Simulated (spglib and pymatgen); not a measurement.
```cif
data_F20K8Y4
_chemical_formula_sum 'K8 Y4 F20'
_space_group_name_H-M_alt 'Pnma'
_space_group_IT_number 62
_space_group_name_Hall '-P 2ac 2n'
_cell_length_a 10.70124
_cell_length_b 7.23926
_cell_length_c 6.54565
_cell_angle_alpha 90.000
_cell_angle_beta 90.000
_cell_angle_gamma 90.000
loop_
_atom_site_label
_atom_site_type_symbol
_atom_site_symmetry_multiplicity
_atom_site_Wyckoff_symbol
_atom_site_fract_x
_atom_site_fract_y
_atom_site_fract_z
_atom_site_occupancy
K1 K 8 d 0.17101 0.00290 0.46522 1
Y1 Y 4 c 0.00305 0.25000 0.93468 1
F1 F 8 d 0.42354 0.03514 0.35109 1
F2 F 4 c 0.16826 0.25000 0.13134 1
F3 F 4 c 0.01238 0.25000 0.60091 1
F4 F 4 c 0.19409 0.75000 0.16324 1
```

Task: How many optical modes are there at Γ, of which symmetry, and which show in IR and Raman spectra?

Result: Point group mmm, 32 atoms in the primitive cell, 96 modes. Γ = 14Ag + 10B1g + 14B2g + 10B3g + 10Au + 14B1u + 10B2u + 14B3u. Acoustic: B1u + B2u + B3u. IR active: 13B1u + 9B2u + 13B3u. Raman active: 14Ag + 10B1g + 14B2g + 10B3g. Silent: 10Au. (Labels as in phonopy's character tables, standard setting.)

Task: Which tensor components does the point group allow?

Result: 
```
Property                                                                                Value
------------------------  -------------------------------------------------------------------
Point group                                                                               mmm
Centre of inversion                                                                       yes
Chiral (Sohncke) group                                                                     no
Spontaneous polarisation                                                            forbidden
Dielectric tensor                                       3 independent; non-zero ε11, ε22, ε33
Piezoelectric tensor                                                                 all zero
Elastic tensor            9 independent; non-zero C11, C12, C13, C22, C23, C33, C44, C55, C66
```

(Cartesian frame: a along x, b in the xy plane; Voigt indices.)

Structure: Materials Project mp-17077, relaxed with DFT. By spglib and pymatgen, symprec 0.01 Å.
